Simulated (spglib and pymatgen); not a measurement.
An unreduced description of a crystal follows.

```
CELL_PARAMETERS angstrom
      5.04995    -2.91559     6.41464
      0.00000     0.00000     9.62196
      0.00000    -5.83118     3.20732
ATOMIC_POSITIONS crystal
  Ho 0.12978 0.53251 0.90485
  Ho 0.36724 0.99771 0.03433
  Ho 0.66458 0.44967 0.20219
  Ho 0.53510 0.74701 0.56913
  Ho 0.00030 0.82985 0.27179
  Ho 0.29764 0.28181 0.43965
  O  0.61258 0.43010 0.63643
  O  0.08976 0.31593 0.89762
  O  0.51202 0.16984 0.95685
  O  0.73188 0.21024 0.05741
  O  0.93300 0.06928 0.41657
  O  0.67181 0.70627 0.15494
  O  0.15286 0.10968 0.51713
  O  0.99307 0.57325 0.31904
  O  0.05230 0.84942 0.83755
  O  0.57512 0.96359 0.57636
  O  0.41449 0.73388 0.99431
  O  0.25039 0.54564 0.47967
  W  0.83244 0.13976 0.73699
```

Question: Reduce this cell to its standard setting and name the space group.

Answer: Trigonal, point group -3, Pearson symbol hR19; the primitive cell holds 19 atoms. Sites, in one of the equivalent choices of origin:

Space group R-3, hexagonal axes (No. 148); a = 10.0999 Å, b = 10.0999 Å, c = 9.6220 Å, α = 90.00°, β = 90.00°, γ = 120.00°

| atom | site | symmetry | x | y | z |
|---|---|---|---|---|---|
| Ho | 18f | 1 | 0.1223 | 0.4125 | 0.0197 |
| W | 3a | -3. | 0.0000 | 0.0000 | 0.0000 |
| O | 18f | 1 | 0.1082 | 0.6344 | 0.0679 |
| O | 18f | 1 | 0.1801 | 0.0398 | 0.1102 |

Coordinates from mp-19065 of the Materials Project (computed, not measured). Analysis: spglib and pymatgen, 0.01 Å.
